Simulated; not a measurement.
Rows from a G0W0 calculation on BaIBr (Pnma) (G0W0 on r2SCAN, plane waves, PAW; 2×4×2 mesh, 1374 empty bands, screening to 120 eV), in eV. Spin-orbit coupling is left out.

```tsv
row	Σx	Σc	Vxc	Z
A	-18.08	1.65	-15.34	0.81
B	-5.08	-3.45	-8.97	0.84
C	-5.57	-3.59	-9.65	0.83
D	-18.29	1.71	-15.49	0.80
```

Question: Which rows are filled states and which are empty ones, and how can one tell?

Filled: A and D. Empty: B and C. The sign of Σc tells: for a filled state bare exchange, which holds its interaction with itself, lies below Vxc (Σx − Vxc is -2.7 eV or lower here) and screening gives part back as a positive Σc. For an empty state Σx lies above Vxc (+3.9 eV or more) and the Coulomb hole leaves Σc negative.

The run (G0W0, r2SCAN, BaIBr, 12 atoms, k-mesh 2×4×2, cutoff 500 eV, 1374 empty bands, screening cutoff 120 eV, contour deformation) took 42 s on 1 × NVIDIA GB200 with 32 threads of Arm Neoverse V2, shared host.

[Paths, hosts, dates, memory and timing lines, banners, echoed tables and standing remarks are left out of the program output.]

[Logs are printed without paths, hosts, clocks, repeated set-up lines and the standing remarks that a program may print on its own settings, such as how far it seeks lower states.]

[Runs of the session that timed out or met a known fault of the program may be left out.]

[Cells called generated may have been cut or substituted from an entry of the Crystallography Open Database or the Materials Project.]

[Hosts, paths, dates, database ids (printed as entryN), source tags and the programs' standing remarks are cut or masked in the printed files.]
